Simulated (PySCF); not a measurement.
Gas-phase reaction: WCl6 + 6 HF → WF6 + 3 H2 + 3 Cl2

Computed with PySCF and rigid-rotor harmonic-oscillator thermochemistry at 1 bar. † marks an energy on the PBE0/def2-TZVP geometry and frequencies; other levels use their own. CCSD(T) freezes the core. All species are closed-shell singlets. W: scalar-relativistic def2 core potential, no spin-orbit coupling. CCSD(T) isn't extrapolated to the basis-set limit. The harmonic model lacks anharmonicity and excited electronic states, which grow with temperature; levels with a mode under 35 cm⁻¹ are left out. Soft modes under 120 cm⁻¹ make the harmonic entropy rough for WCl6. Warning, large T1 diagnostic: WCl6, WF6 (CCSD(T)/def2-SVP†).

ΔH° and ΔS° at 298 K: BLYP/def2-TZVP† 209 kJ, -50 J/K; CCSD(T)/def2-SVP† 354 kJ, -50 J/K; HF/def2-TZVP† 294 kJ, -50 J/K; M06-2X/def2-TZVP† 315 kJ, -50 J/K; PBE/def2-SVP 199 kJ, -43 J/K; PBE/def2-TZVP† 280 kJ, -50 J/K.

Problem. With the heat capacities included, give log10 K (1 bar) at 500, 1400, 1800, 2000, 2500 K from BLYP/def2-TZVP†, CCSD(T)/def2-SVP†, HF/def2-TZVP†, M06-2X/def2-TZVP†, PBE/def2-SVP, PBE/def2-TZVP†.

Solution. 
```json
[
 {"T (K)": "500", "BLYP/def2-TZVP†": "-24.4", "CCSD(T)/def2-SVP†": "-39.6", "HF/def2-TZVP†": "-33.3", "M06-2X/def2-TZVP†": "-35.5", "PBE/def2-SVP": "-23.0", "PBE/def2-TZVP†": "-31.9"},
 {"T (K)": "1400", "BLYP/def2-TZVP†": "-10.1", "CCSD(T)/def2-SVP†": "-15.5", "HF/def2-TZVP†": "-13.3", "M06-2X/def2-TZVP†": "-14.1", "PBE/def2-SVP": "-9.3", "PBE/def2-TZVP†": "-12.8"},
 {"T (K)": "1800", "BLYP/def2-TZVP†": "-8.2", "CCSD(T)/def2-SVP†": "-12.4", "HF/def2-TZVP†": "-10.7", "M06-2X/def2-TZVP†": "-11.3", "PBE/def2-SVP": "-7.5", "PBE/def2-TZVP†": "-10.3"},
 {"T (K)": "2000", "BLYP/def2-TZVP†": "-7.6", "CCSD(T)/def2-SVP†": "-11.4", "HF/def2-TZVP†": "-9.8", "M06-2X/def2-TZVP†": "-10.3", "PBE/def2-SVP": "-6.9", "PBE/def2-TZVP†": "-9.4"},
 {"T (K)": "2500", "BLYP/def2-TZVP†": "-6.3", "CCSD(T)/def2-SVP†": "-9.4", "HF/def2-TZVP†": "-8.1", "M06-2X/def2-TZVP†": "-8.6", "PBE/def2-SVP": "-5.7", "PBE/def2-TZVP†": "-7.8"}
]
```
